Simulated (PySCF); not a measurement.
FH5O2Si2, SMILES O[Si@@H](F)O[SiH3]. Coordinates come from a B3LYP-D3(BJ)/def2-SVP optimisation. The structure was generated by enumeration; whether it is a known compound was not checked. Other conformers were not sampled.

Computed equilibrium geometry at B3LYP-D3(BJ)/def2-SVP (PySCF confirms it by a frequency run) as bond lengths and angles (one conformer of several):
Atoms: O1 Si2 F3 O4 Si5 H6 H7 H8 H9 H10. Bond lengths (Å): O1–Si2 1.641, O1–H6 0.965, Si2–F3 1.625, Si2–O4 1.642, Si2–H7 1.468, O4–Si5 1.668, Si5–H8 1.490, Si5–H9 1.487, Si5–H10 1.490. Angles (°): Si2–O1–H6 118.5, O1–Si2–F3 110.4, O1–Si2–O4 111.3, O1–Si2–H7 107.6, F3–Si2–O4 106.1, F3–Si2–H7 108.9, O4–Si2–H7 112.5, Si2–O4–Si5 144.4, O4–Si5–H8 110.3, O4–Si5–H9 107.9, O4–Si5–H10 109.9, H8–Si5–H9 109.8, H8–Si5–H10 109.3, H9–Si5–H10 109.6.
